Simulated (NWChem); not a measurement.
|  | SMILES | formula | geometry optimised at |
|---|---|---|---|
| A | O=C=[N][SnH3] | CH3NOSn | PBE-D3(BJ)/def2-SVP |
| B | [SiH3][In]([SiH3])[F] | InSi2H6F | PBE0/def2-SVP |
| C | [CH3][In]([SH])[SH] | CH5InS2 | PBE0/def2-SVP |
| D | [Cl][Sn]([CH3])([OH])[Cl] | CH4Cl2OSn | PBE0/def2-SVP |

Problem. Rank by dipole moment, lowest first, as NWChem gives it at PBE/def2-SVP; def2 core potentials past Kr. Flexible species stand in one conformer each, which need not be the lowest.

Solution. D (2.04 D), C (2.32 D), B (2.61 D), A (3.60 D)
